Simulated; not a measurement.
The lowest singlet and triplet of C2H2 (SMILES [C]=C); geometries from B3LYP-D3(BJ)/def2-TZVP, each state relaxed from the structure named, with no frequency check.
Singlet (charge 0, multiplicity 1):
| atom | x (Å) | y (Å) | z (Å) |
|---|---|---|---|
| C | 0.8163 | -0.0092 | -0.0001 |
| C | -0.4744 | 0.0053 | 0.0000 |
| H | -1.0152 | 0.9487 | -0.0006 |
| H | -1.0362 | -0.9257 | 0.0008 |
Triplet (charge 0, multiplicity 3):
```xyz
4

C      0.8289    -0.0094     0.0001
C     -0.4801     0.0054     0.0000
H     -1.0358     0.9448    -0.0006
H     -1.0569    -0.9211     0.0004
```

A positive gap puts the triplet lower; no zero-point energy. U- takes an unrestricted singlet (broken symmetry where lower, unprojected). The triplet is unrestricted in single-reference levels. Active spaces average the two states.

Correlated levels freeze the cores.

The values were computed with Gaussian orbitals. Each number belongs to the level named beside it.

Question: Estimate the gap E(singlet) − E(triplet), adiabatic that U-MP2/cc-pVQZ (spin-contaminated) returns for this input.

Answer: -49.1 kcal/mol

Question: Predict the gap E(singlet) − E(triplet), adiabatic from FIC-NEVPT4(SD) on SA-CASSCF(4,4)/cc-pVQZ.

Answer: -47.0 kcal/mol

Question: Give the gap E(singlet) − E(triplet), adiabatic at the level U-HF/cc-pVQZ (spin-contaminated).

Answer: -21.9 kcal/mol
